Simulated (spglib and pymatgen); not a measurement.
Space group P2₁/c (No. 14); a = 5.6588 Å, b = 5.8369 Å, c = 9.8141 Å, α = 90.00°, β = 124.81°, γ = 90.00°

```json
[
 {"atom": "Li", "site": "2c", "symmetry": "-1", "x": "0.0000", "y": "0.0000", "z": "0.5000"},
 {"atom": "La", "site": "4e", "symmetry": "1", "x": "0.2354", "y": "0.0522", "z": "0.2488"},
 {"atom": "Sb", "site": "2b", "symmetry": "-1", "x": "0.5000", "y": "0.5000", "z": "0.5000"},
 {"atom": "O", "site": "4e", "symmetry": "1", "x": "0.3584", "y": "0.4664", "z": "0.2605"},
 {"atom": "O", "site": "4e", "symmetry": "1", "x": "0.7433", "y": "0.2840", "z": "0.0547"},
 {"atom": "O", "site": "4e", "symmetry": "1", "x": "0.1653", "y": "0.3081", "z": "0.4516"}
]
```

Task: How many optical modes are there at Γ, of which symmetry, and which show in IR and Raman spectra?

Result: Point group 2/m, 20 atoms in the primitive cell, 60 modes. Γ = 12Ag + 12Bg + 18Au + 18Bu. Acoustic: Au + 2Bu. IR active: 17Au + 16Bu. Raman active: 12Ag + 12Bg. Silent: none. (Labels as in phonopy's character tables, standard setting.)

Task: Can this crystal be polar, piezoelectric or chiral, and how many independent tensor components has it?

Result: 
```
Property                                                                                                    Result
------------------------  ----------------------------------------------------------------------------------------
Point group                                                                                                    2/m
Centre of inversion                                                                                            yes
Chiral (Sohncke) group                                                                                          no
Spontaneous polarisation                                                                                 forbidden
Dielectric tensor                                                       4 independent; non-zero ε11, ε22, ε33, ε13
Piezoelectric tensor                                                                                      all zero
Elastic tensor            13 independent; non-zero C11, C12, C13, C15, C22, C23, C25, C33, C35, C44, C46, C55, C66
```

(Cartesian frame: b along y, a along x; Voigt indices.)

Coordinates from mp-6674 of the Materials Project (computed, not measured). (spglib and pymatgen; tolerance 0.01 Å.)
